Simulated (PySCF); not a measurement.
Gas-phase reaction: c-Si3H6 + 4 SiH3F ⇌ 3 Si2H6 + SiF4

Energies from PySCF, thermal terms from the rigid-rotor harmonic-oscillator model, ideal gas at 1 bar. † marks an energy on the PBE0/def2-TZVP geometry and frequencies; other levels use their own. MP2 freezes the core. All species are closed-shell singlets. c-Si3H6: computed as isolated molecules; such fragments, hydroxides, amides, oligomers or adducts are transient or little studied in the gas. MP2 isn't extrapolated to the basis-set limit.

MP2/def2-SVP† gives ΔH°(298 K) = -211 kJ.

Q: What do PBE/def2-SVP, PBE/def2-TZVP†, LDA/def2-TZVP† give?

A: PBE/def2-SVP: -218 kJ; PBE/def2-TZVP†: -208 kJ; LDA/def2-TZVP†: -239 kJ. For scale, ΔH°(298 K) is -211 kJ at this level, -216 kJ at ωB97M-V/def2-TZVP†, and runs from -239 to -192 kJ over the 19 levels computed.
